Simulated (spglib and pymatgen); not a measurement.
**RbTlF$_{3}$: a form to analyse**

This cell was written in a non-standard basis with a shifted origin.

```xyz
10
Lattice="-4.7295 0.0000 4.7295 4.7295 0.0000 4.7295 0.0000 4.7295 4.7295" Properties=species:S:1:pos:R:3 pbc="T T T"
F     -2.6873     3.5848     6.4509
F      2.0422     1.0244     4.2817
F      2.0422     3.5848     6.8421
F     -0.5182     3.5848     4.2817
F     -0.1269     3.5848     9.0113
F     -2.6873     1.4156     4.2817
Rb    -0.3226     1.2200     6.6465
Rb    -0.3226     1.2200     1.9170
Tl    -2.6873     3.5848     9.0113
Tl     2.0422     3.5848     9.0113
```

### Question
Find the space group, the conventional cell and the occupied Wyckoff positions.

### Answer
Cubic, point group m-3m, Pearson symbol cF40; the primitive cell holds 10 atoms. Sites, in one of the equivalent choices of origin:

Space group Fm-3m (No. 225); a = 9.4591 Å, b = 9.4591 Å, c = 9.4591 Å, α = 90.00°, β = 90.00°, γ = 90.00°

```tsv
atom	site	symmetry	x	y	z
Rb	8c	-43m	0.2500	0.2500	0.2500
Tl	4b	m-3m	0.5000	0.5000	0.5000
Tl	4a	m-3m	0.0000	0.0000	0.0000
F	24e	4m.m	0.0000	0.0000	0.2293
```

Structure: Materials Project mp-1113914, relaxed with DFT. Worked out with spglib and pymatgen to 0.01 Å.
